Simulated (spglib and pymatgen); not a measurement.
Ba4Ir3O10 in Cmce

```cif
data_Ba16Ir12O40
_chemical_formula_sum 'Ba16 Ir12 O40'
_space_group_name_H-M_alt 'Cmce'
_space_group_IT_number 64
_space_group_name_Hall '-C 2ac 2'
_cell_length_a 5.80388
_cell_length_b 13.36414
_cell_length_c 13.31907
_cell_angle_alpha 90.000
_cell_angle_beta 90.000
_cell_angle_gamma 90.000
loop_
_atom_site_label
_atom_site_type_symbol
_atom_site_symmetry_multiplicity
_atom_site_Wyckoff_symbol
_atom_site_fract_x
_atom_site_fract_y
_atom_site_fract_z
_atom_site_occupancy
Ba1 Ba 8 f 0.00000 0.25750 0.38030 1
Ba2 Ba 8 f 0.00000 0.46080 0.13930 1
Ir1 Ir 4 a 0.00000 0.00000 0.00000 1
Ir2 Ir 8 f 0.00000 0.12070 0.14880 1
O1 O 8 e 0.25000 0.10570 0.25000 1
O2 O 8 f 0.00000 0.26850 0.16180 1
O3 O 16 g 0.22940 0.11230 0.03270 1
O4 O 8 f 0.00000 0.46060 0.35160 1
```

Question: Do the factor-group analysis of the Γ-point phonons.

Answer: Point group mmm, 34 atoms in the primitive cell, 102 modes. Γ = 14Ag + 10B1g + 9B2g + 15B3g + 10Au + 17B1u + 16B2u + 11B3u. Acoustic: B1u + B2u + B3u. IR active: 16B1u + 15B2u + 10B3u. Raman active: 14Ag + 10B1g + 9B2g + 15B3g. Silent: 10Au. (Labels as in phonopy's character tables, standard setting.)

Question: Can this crystal be polar, piezoelectric or chiral, and how many independent tensor components has it?

Answer: 
- Point group = mmm
- Centre of inversion = yes
- Chiral (Sohncke) group = no
- Spontaneous polarisation = forbidden
- Dielectric tensor = 3 independent; non-zero ε11, ε22, ε33
- Piezoelectric tensor = all zero
- Elastic tensor = 9 independent; non-zero C11, C12, C13, C22, C23, C33, C44, C55, C66

(Cartesian frame: a along x, b in the xy plane; Voigt indices.)

The structure is the DFT-relaxed one (GGA, GGA+U or r2SCAN) of Materials Project entry mp-17689. (spglib and pymatgen; tolerance 0.01 Å.)
